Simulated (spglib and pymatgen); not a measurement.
Space group Fm-3m (No. 225); a = 8.8211 Å, b = 8.8211 Å, c = 8.8211 Å, α = 90.00°, β = 90.00°, γ = 90.00°

```csv
atom,site,symmetry,x,y,z
K,8c,-43m,0.2500,0.2500,0.2500
K,4b,m-3m,0.5000,0.5000,0.5000
Rh,4a,m-3m,0.0000,0.0000,0.0000
F,24e,4m.m,0.0000,0.0000,0.2241
```

Problem. Treat the ions as point charges K +1, Rh +3, F -1: what are the Madelung potentials and the lattice sum per formula unit?

Solution. Ewald energy -93.28 eV per K3RhF6 (-9001 kJ/mol). Potentials: K (8c) -8.74 V, K (4b) -11.76 V, Rh (4a) -29.56 V, F (24e) 11.44 V (zero of potential: the cell average). This is the point-charge term alone, without repulsion, polarisation or covalency.

Structure: Materials Project mp-1111856, relaxed with DFT. By spglib and pymatgen, symprec 0.01 Å.
